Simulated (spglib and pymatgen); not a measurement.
Space group Pca2₁ (No. 29); a = 18.445 Å, b = 4.456 Å, c = 4.285 Å, α = β = γ = 90.00°

```tsv
atom	site	symmetry	x	y	z
B	4a	1	0.4275	0.3280	0.3560
B	4a	1	0.0017	0.1753	0.3828
B	4a	1	0.2872	0.3648	0.3309
Bi	4a	1	0.6622	0.1572	0.3047
O	4a	1	0.0180	0.1280	0.0288
O	4a	1	0.4397	0.6387	0.4310
O	4a	1	0.3540	0.2422	0.4652
O	4a	1	0.2883	0.6909	0.3379
O	4a	1	0.4318	0.2629	0.0253
O	4a	1	0.2760	0.2528	0.0116
```

### Question
Which reflections appear in the electron diffraction pattern down [010]?

### Answer
one of each Friedel pair, out to 0.49 1/Å (kinematic intensities, thin crystal, no double diffraction; above 0.5 % of the strongest):

| hkl | g (1/Å) | d (Å) | I (%) |
|---|---|---|---|
| 200 | 0.108 | 9.223 | 12 |
| 400 | 0.217 | 4.611 | 1.3 |
| 201 | 0.257 | 3.886 | 25 |
| 2 0 -1 | 0.257 | 3.886 | 25 |
| 401 | 0.319 | 3.139 | 54 |
| 4 0 -1 | 0.319 | 3.139 | 54 |
| 600 | 0.325 | 3.074 | 65 |
| 601 | 0.400 | 2.498 | 23 |
| 6 0 -1 | 0.400 | 2.498 | 23 |
| 800 | 0.434 | 2.306 | 15 |
| 002 | 0.467 | 2.143 | 100 |
| 202 | 0.479 | 2.087 | 27 |
| 2 0 -2 | 0.479 | 2.087 | 27 |
| 801 | 0.493 | 2.030 | 80 |
| 8 0 -1 | 0.493 | 2.030 | 80 |

Structure: Materials Project mp-554718, relaxed with DFT. Analysis: spglib and pymatgen, 0.01 Å.
